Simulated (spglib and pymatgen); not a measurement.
## YbIn$_{2}$Pd: a form to analyse

Input:

```
CELL_PARAMETERS angstrom
      2.24308    -5.12535     0.00000
      2.24308     5.12535     0.00000
      0.00000     0.00000     7.95835
ATOMIC_POSITIONS crystal
  Yb 0.06667 0.93333 0.75000
  Yb 0.93333 0.06667 0.25000
  In 0.64356 0.35644 0.05285
  In 0.35644 0.64356 0.94715
  In 0.35644 0.64356 0.55285
  In 0.64356 0.35644 0.44715
  Pd 0.21729 0.78271 0.25000
  Pd 0.78271 0.21729 0.75000
```

Task: What is the symmetry of this crystal? Give space group, standard cell and sites.

Result: Orthorhombic, point group mmm, Pearson symbol oS16; the primitive cell holds 8 atoms. Sites, in one of the equivalent choices of origin:

Space group Cmcm (No. 63); a = 4.4862 Å, b = 10.2507 Å, c = 7.9584 Å, α = β = γ = 90.00°

```
atom  site  symmetry       x       y       z
----  ----  --------  ------  ------  ------
Yb      4c       m2m  0.0000  0.0667  0.7500
In      8f       m..  0.0000  0.6436  0.0528
Pd      4c       m2m  0.0000  0.2173  0.2500
```

Structure: Materials Project mp-20240, relaxed with DFT. By spglib and pymatgen, symprec 0.01 Å.
